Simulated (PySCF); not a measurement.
Gas-phase reaction: SnH₃Cl + 4 SnCl₃ + 2 HCl = 5 SnHCl₃

Computed with PySCF and rigid-rotor harmonic-oscillator thermochemistry at 1 bar. † marks an energy on the PBE0/def2-TZVP geometry and frequencies. Open shells (unrestricted): SnCl₃ (multiplicity 2); the rest are closed-shell singlets. Sn: scalar-relativistic def2 core potential, no spin-orbit coupling. SnH₃Cl, SnCl₃, SnHCl₃: computed as isolated molecules; such fragments, hydroxides, amides, oligomers or adducts are transient or little studied in the gas.

HF/def2-TZVP† gives ΔH°(298 K) = -369 kJ.

Question: What do LDA/def2-TZVP†, M06-2X/def2-TZVP†, r2SCAN/def2-TZVP† give?

Answer: LDA/def2-TZVP†: -429 kJ; M06-2X/def2-TZVP†: -416 kJ; r2SCAN/def2-TZVP†: -391 kJ. For scale, ΔH°(298 K) is -369 kJ at this level, -446 kJ at ωB97M-V/def2-TZVP†, and runs from -480 to 13 kJ over the 17 levels computed.
